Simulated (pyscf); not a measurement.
7 gas-phase steps of one pattern: four-centre exchange on the singlet surface, Br–H + Ge–S or Cl–H + Ge–O or F–H + O–Si broken and Br–Ge + H–S or Cl–Ge + H–O or F–Si + H–O formed. PySCF, gas phase, ωB97X-D3(BJ)/def2-SVP geometries. Electronic energies in kcal/mol, from the separated reactants; ΔE‡ at ωB97M-D3(BJ)/def2-TZVP, beside the barrier at PBE/def2-TZVP on the same structures. Rows were drawn at random from the steps of this pattern with a verified saddle, stable references and no exit in the data more than 5 kcal/mol lower.

| row | step | ΔE‡(PBE) | ΔE‡ |
|---|---|---|---|
| 1 | F–CH(F)–O–SiH₃ + HF → HO–CH(F)–F + F–SiH₃ | 17.2 | 21.2 |
| 2 | H₃Ge–O–GeH₃ + HCl → Cl–GeH₃ + HO–GeH₃ | 4.3 | ? |
| 3 | H₃Si–O–GeH₃ + HCl -> HO–SiH₃ + Cl–GeH₃ | 9.6 | 12.3 |
| 4 | H₃Ge–S–GeH₃ + HBr -> H₃Ge–Br + HS–GeH₃ | 17.6 | 20.6 |
| 5 | HO–SiH₂–O–SiH₃ + HF → HO–SiH₂–F + HO–SiH₃ | 12.2 | 15.5 |
| 6 | H₃Si–O–SiH₃ + HF → F–SiH₃ + HO–SiH₃ | 14.3 | 17.8 |
| 7 | HCl + HO–GeH(Cl)–Cl → Cl–GeH(Cl)–Cl + H₂O | 8.9 | 12.3 |

**Question.** From a straight line through the complete rows, estimate the missing barrier and say how far the line can be trusted.

**Answer.** Over the 6 complete rows the means are +13.3 (ΔE‡(PBE)) and 16.6 (ΔE‡); least squares gives b = 1.05 and a = 2.7 kcal/mol, with residuals of 0.4 kcal/mol (root mean square; largest 0.6, row 4). For row 2: 2.7 + 1.05 × (+4.3) = 7.2 kcal/mol, an extrapolation. The computed barrier is 6.2 kcal/mol, 1.0 under the line. The line follows the complete rows closely. Each barrier is that of the saddle found. Elements up to Kr have no core potential and no relativistic terms here.
